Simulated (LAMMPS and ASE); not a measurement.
Force errors of interatomic potentials (LAMMPS and ASE) against PBE (unnamed code, on sparse k-point sampling) on thermal frames of 19 runs: tetrahedral semiconductors, started from the melt. No run was picked by its error; potentials that failed to run and families of under four cases are left out; families cover different materials, as their files allow; Buckingham sets ran with rigid ions and a repulsive inner term added for these runs, and the Lennard-Jones constants were fitted to each run's own forces; many frames were drawn by CHGNet 0.3.0, and the MPtrj set on which the networks were trained holds relaxations of many of these crystals.

| potential | cases | median RMSE over rms force | median pressure miss (GPa) |
|---|---|---|---|
| BOP family | 5 | ? | +0.3 |
| CHGNet 0.3.0 | 19 | 0.43 | -0.6 |
| CHGNet r2SCAN | 19 | ? | -2.8 |
| EDIP family | 6 | 2.01 | -4.2 |
| MEAM family | 15 | 4.20 | +31.6 |
| SNAP family | 13 | ? | +0.2 |
| SW family | 6 | 2.55 | +15.8 |
| SevenNet-0 | 19 | 0.28 | -0.4 |
| SevenNet-l3i5 | 19 | ? | -0.7 |
| TERSOFF family | 33 | 2.32 | -3.8 |
| fitted Lennard-Jones | 6 | ? | +2.9 |

Some entries are withheld; supply them.


- BOP family, median RMSE over rms force: 0.92
- SNAP family, median RMSE over rms force: 0.38
- SevenNet-l3i5, median RMSE over rms force: 0.26
- fitted Lennard-Jones, median RMSE over rms force: 0.40
- CHGNet r2SCAN, median RMSE over rms force: 0.61
